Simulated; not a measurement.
# Quick settings and what they miss: MgPt (P1, 8 atoms in the cell)

Self-consistent single point.

```
MgPt
1.0
    5.04225     0.00000     0.00000
    0.00000     5.04225     0.00000
    0.00000     0.00000     5.04225
Mg Pt
4 4
Cartesian
  0.80585   1.74678   3.30078
  1.73086   3.34490   0.80055
  3.30072   0.74396   1.73880
  4.25709   4.24368   4.23899
  4.30342   3.23255   1.79530
  3.26303   1.79687   4.29290
  1.80359   4.32021   3.28147
  0.70445   0.74005   0.72020
```

Method: r2SCAN, default PAW files made with PBE (plane waves).

Base settings: basis.ecutwfc = 500 eV; kpoints.mp_grid.grid = 3 3 3; kpoints.mp_grid.shift = 0.5 0.5 0.5; hamiltonian.xc = r2scan; hamiltonian.pseudopotentials = {kind: paw} (the program's default PAW files); scf.occupations.method = methfessel_paxton; scf.occupations.width = 0.2 eV.

Tight run (finer mesh or higher cutoff; not a proven limit): basis.ecutwfc: 500 eV → 700 eV; kpoints.mp_grid.grid: 3 3 3 → 5 5 5; scf.convergence.dr2_threshold: default (1e-07 eV) → 1e-09 eV. It gave Fermi level (on the code's own zero) 14.59 eV; pressure 0.22 GPa; largest force (vector length) 0.320 eV/Å.

Quick runs, as changes from the base:
- A: the base itself
- B: basis.ecutwfc: 500 eV → 250 eV; kpoints.mp_grid.grid: 3 3 3 → 4 4 4; scf.occupations.method: methfessel_paxton → fermi_dirac; scf.occupations.width: 0.2 eV → 0.5 eV
- C: basis.ecutwfc: 500 eV → 250 eV; kpoints.mp_grid.grid: 3 3 3 → 2 2 2; scf.convergence.dr2_threshold: default (1e-07 eV) → 0.001 eV
- D: basis.ecutwfc: 500 eV → 300 eV; scf.occupations.width: 0.2 eV → 0.5 eV; scf.convergence.dr2_threshold: default (1e-07 eV) → 0.0001 eV
- E: basis.ecutwfc: 500 eV → 350 eV; kpoints.mp_grid.grid: 3 3 3 → 4 4 4
- F: kpoints.mp_grid.grid: 3 3 3 → 4 4 4; scf.occupations.method: methfessel_paxton → gaussian; scf.occupations.width: 0.2 eV → 0.5 eV; scf.convergence.dr2_threshold: default (1e-07 eV) → 0.001 eV

Energies are extrapolated to zero smearing width, which holds to low order in the width alone.

Dashes: time of C, D, under 30 s.

The count of work is k-points × plane waves × bands × iterations; it is no time. Core times come from one kind of shared machine and are given to one figure; runs under 30 s give none.

Pressures in the table are the program's without its Pulay estimate, at a fixed set of plane waves; the tight run's value above holds the estimate.

The starting cell comes from a database of computed structures (which also holds hypothetical and non-ambient phases and stackings), without a prior relaxation at this level. Its atoms were displaced at random from the sites of space group no. 198. Spin polarisation is off.

```
run  energy less tight (meV/atom)  pressure less tight (GPa)  largest miss in a force vector (eV/Å)  count of work / tight  core time / tight (rough)
---  ----------------------------  -------------------------  -------------------------------------  ---------------------  -------------------------
A                            -6.5                      -0.06                                  0.085                   0.11                        0.2
B                           889.4                     -60.42                                  0.063                   0.10                        0.2
C                           728.5                     -58.42                                  0.071                 0.0050                          –
D                            99.8                      -9.55                                  0.048                  0.034                          –
E                            -7.0                      -0.75                                  0.028                   0.16                        0.2
F                           -15.3                       0.07                                  0.036                   0.17                        0.3
```

Among the runs at the tight run's level, the energy misses run from 6.5 to 889.4 meV/atom.

Keys are those of the program.
